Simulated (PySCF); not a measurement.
Mean polarisability (bohr³) of eight compounds of closed-shell metals: PBE beside ωB97X, computed with PySCF for isolated molecules in the bases named; differences from unrounded values. The eight are the first of their class met in an unordered collection, after screening for sound electronic states; none was chosen by its value. Each molecule has one DFT geometry for both levels.

```
molecule                                                                                                                                           basis  ωB97X   PBE  difference
--------------------------------------------------------------------------------------------------------------------------------------------  ----------  -----  ----  ----------
Ga(F)2(Cl)(OH2) (ClF2GaH2O), SMILES O.[Ga]([F])([Cl])[F] (of its parts, which are bonded in the computed structure), neutral, multiplicity 1   def2-TZVP   40.3  43.6         3.3
Ga(H)2(Et) (C₂H₇Ga), SMILES C[CH2][GaH2]                                                                                                      def2-TZVPD   57.4  60.9         3.5
Al(Me)2(NCO) (C₃H₆AlNO), SMILES [Al]([N]=C=O)([CH3])[CH3]                                                                                      def2-TZVP   68.0  72.3         4.3
Al(Cl)2(SMe) (CH3AlCl2S), SMILES C[S][Al]([Cl])[Cl]                                                                                            def2-TZVP   77.7  82.9         5.2
Al(CF3)(F)(OH) (CHAlF4O), SMILES [OH][Al]([F])[C](F)(F)F                                                                                       def2-TZVP   37.1  40.9         3.8
Al(Me)(OMe)(SH) (C2H7AlOS), SMILES C[O][Al]([CH3])[SH]                                                                                         def2-TZVP   71.1  76.0         5.0
Ga(OH)2(SeH) (GaH3O2Se), SMILES [OH][Ga]([OH])[SeH]                                                                                            def2-TZVP   59.4  63.3         4.0
Al(AsH2)(H)(OMe) (CH6AlAsO), SMILES C[O][AlH][AsH2]                                                                                            def2-TZVP   74.6  79.3         4.8
```

PBE lies below ωB97X in 0 and above it in 8 of the eight; the mean signed difference is 4.2 and the largest 5.2 bohr³.
